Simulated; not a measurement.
Process, species as SMILES: COB(C)C [methoxy(dimethyl)borane] → CB(C)[O] + [CH3] (CH3) (the C-O bond at the site shown breaks; other sites are not compared here)
Structures are relaxed separately at B3LYP-D3(BJ)/def2-TZVP, one conformer each, not searched for the lowest.

Quantity: bond dissociation energy (electronic energy difference), in kcal/mol. Correlated levels leave the core frozen unless marked. Open shells are spin-unrestricted. No spin-orbit coupling. Non-relativistic. CBS(X,Y): correlation extrapolated as X^-3; Hartree-Fock from the larger set.

| level | program | bond dissociation energy (kcal/mol) |
|---|---|---|
| BHLYP/def2-TZVPD | unnamed code | 75.6 |
| RPA@PBE/cc-pVQZ | unnamed code | … |
| SCS-MP2/cc-pVTZ | unnamed code | 92.0 |
| SCS-MP2/cc-pVQZ | unnamed code | 93.7 |
| CCSD(T)/CBS(cc-pVTZ,cc-pVQZ) | unnamed code | 86.0 |

Complete the blanks.


- RPA@PBE/cc-pVQZ, bond dissociation energy (kcal/mol): 80.5
